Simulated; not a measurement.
# Converging the plane-wave cutoff: SbO2F (P1, 8 atoms in the cell)

```xyz
8
Lattice="4.2835 -2.5648 0.0000 4.2835 2.5648 0.0000 -3.0811 0.0000 4.4889" Properties=species:S:1:pos:R:3 pbc="T T T"
Sb     1.9196    -1.4400     3.8622
Sb     3.4601     1.4400     1.5677
O      0.6722    -0.5961     2.6318
O      2.2127     0.5961     0.3873
O      2.1020     2.1576     2.6919
O      3.6426    -2.1576     0.4475
F      3.2789    -0.2876     2.6983
F      4.8194     0.2876     0.4539
```

Method: PBEsol, default PAW files made with PBE (plane waves).

Base settings: basis.ecutwfc = 420 eV; kpoints.mp_grid.grid = 3 3 3; hamiltonian.xc = pbesol; hamiltonian.pseudopotentials = {kind: paw} (the program's default PAW files); scf.occupations.method = fixed.

The second cell is the first with its lattice scaled by 0.98.

The mesh stays at the base's, so the ladder's end is converged at best in this setting alone.

The first pressure column holds the program's estimate of the finite-basis (Pulay) stress, which hides part of the cutoff error; the other is without it.

Only quantities that move along the ladder and can be compared are tabulated.

The count of work is k-points × plane waves × bands × iterations; it is no time. 

The starting cell comes from a database of computed structures (which also holds hypothetical and non-ambient phases and stackings), without a prior relaxation at this level. Its lattice was rescaled by up to half a per cent. One atom was moved a little off its site on purpose. In the base run, with a pressure of about 5 GPa the cell is away from its equilibrium volume at this level. In the base run, forces exceed 1 eV/Å.

```tsv
basis.ecutwfc	free energy less the last step's (meV/atom)	energy of the compressed cell less the first (meV/atom)	pressure (GPa)	pressure without the Pulay estimate (GPa)	largest difference of a force vector from the last step's (eV/Å)	count of work / last
145 eV	45150.49	-685.66	-50.44	-1666.50	3.501	0.075
170 eV	21841.32	-0.84	1.20	-947.44	5.116	0.088
190 eV	11929.15	95.01	37.36	-569.42	3.520	0.091
210 eV	6375.55	143.55	26.89	-333.22	1.736	0.11
230 eV	3411.71	127.70	13.63	-194.11	1.072	0.11
250 eV	1882.47	71.56	6.25	-115.30	0.739	0.12
295 eV	496.90	44.03	4.22	-34.16	0.149	0.16
335 eV	137.62	49.83	5.12	-8.22	0.059	0.19
380 eV	28.78	50.66	5.06	1.64	0.017	0.23
420 eV	6.97	49.99	5.00	4.16	0.006	0.27
460 eV	2.44	49.87	4.99	4.82	0.003	0.31
505 eV	1.61	49.80	4.98	4.94	0.002	0.35
565 eV	1.24	49.74	4.96	4.94	0.001	0.42
630 eV	0.96	49.71	4.96	4.94	0.001	0.50
735 eV	0.78	49.69	4.96	4.94	0.001	0.62
840 eV	0.40	49.67	4.95	4.92	0.000	0.77
1010 eV	0.00	49.64	4.95	4.94	0.000	1.0
```

Coarsest basis.ecutwfc that holds the forces within 0.02 eV/Å of the last step, with all finer ones: 380 eV, at 0.23 of the last step's count of work; the step before is off by 0.059 eV/Å.

Coarsest basis.ecutwfc that holds the free energy within 5 meV/atom of the last step, with all finer ones: 460 eV, at 0.31 of the last step's count of work; the step before is off by 7.0 meV/atom.

Coarsest basis.ecutwfc that holds the pressure without the Pulay estimate within 0.5 GPa of the last step, with all finer ones: 460 eV, at 0.31 of the last step's count of work; the step before is off by 0.78 GPa.

The energy difference between the two cells stays within 1 meV/atom of the last step's from 420 eV on, the total only from 630 eV on: much of the error is common to both cells and cancels.

At the lowest cutoff the pressure without the Pulay estimate lies 1670 GPa under the last step's, the usual sign of Pulay stress in an incomplete plane-wave basis.

Keys are those of the program.
